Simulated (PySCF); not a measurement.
CH₆AsBO (SMILES CB(O)[AsH2]), singlet, at a GFN2-xTB geometry. Base run: PySCF with M062X/6-31G.

The PySCF input:
```python
from pyscf import gto, scf, dft, solvent

mol = gto.M(
    atom='''
B     0.700771    0.727140   -0.038670
As   -0.662334   -0.821475    0.156353
H    -0.626626   -1.098870   -1.321303
H    -1.847016    0.071972   -0.076635
C     0.454958    1.950646   -1.021150
H     1.213716    1.968961   -1.802232
H     0.539726    2.899049   -0.493466
H    -0.519369    1.922644   -1.506326
O     1.851985    0.747150    0.639660
H     2.047114    0.028122    1.243299
''',
    basis='6-31g',
    charge=0,
    spin=0,
    verbose=3,
)

mf = dft.RKS(mol)
mf.xc = 'm062x'
mf.kernel()
```

The base run was repeated with changes; each row names its change, and settings that it needs were set with it.

| change | ΔE vs base (kJ/mol) | dipole (D) | HOMO-LUMO gap (eV) |
|---|---|---|---|
| base | 0.00 | 0.56 | 8.42 |
| model = IEF-PCM; solvent = methanol; vdw_scale = 1.1 | ? | 0.73 | ? |
| model = SS(V)PE; solvent = methanol | ? | 0.75 | 8.61 |
| model = IEF-PCM; solvent = methanol; r_probe = 0.5 | -9.23 | 0.70 | 8.52 |
| model = ddCOSMO; solvent = methanol | -17.71 | 0.73 | 8.60 |
| model = IEF-PCM; solvent = methanol; vdw_scale = 1.4 | -13.69 | 0.73 | 8.54 |
| model = COSMO; solvent = methanol | -24.53 | 0.75 | 8.62 |
| model = IEF-PCM; solvent = methanol; lebedev_order = 11 | ? | 0.73 | 8.61 |
| model = C-PCM; solvent = methanol | -24.94 | 0.75 | 8.62 |
| model = IEF-PCM; solvent = methanol | -24.48 | 0.75 | 8.62 |
| model = IEF-PCM; solvent = methanol; vdw_scale = 1.0 | -45.5 | 0.68 | 8.70 |
| model = IEF-PCM; solvent = acetonitrile | -24.59 | 0.75 | 8.62 |

Q: Complete the blanks.

A: 
- model = IEF-PCM; solvent = methanol; vdw_scale = 1.1, ΔE vs base (kJ/mol): -33.1
- model = IEF-PCM; solvent = methanol; vdw_scale = 1.1, HOMO-LUMO gap (eV): 8.66
- model = SS(V)PE; solvent = methanol, ΔE vs base (kJ/mol): -24.22
- model = IEF-PCM; solvent = methanol; lebedev_order = 11, ΔE vs base (kJ/mol): -23.33

The base is the gas phase, so ΔE is the electrostatic part of solvation at a fixed geometry, without cavity and dispersion terms.
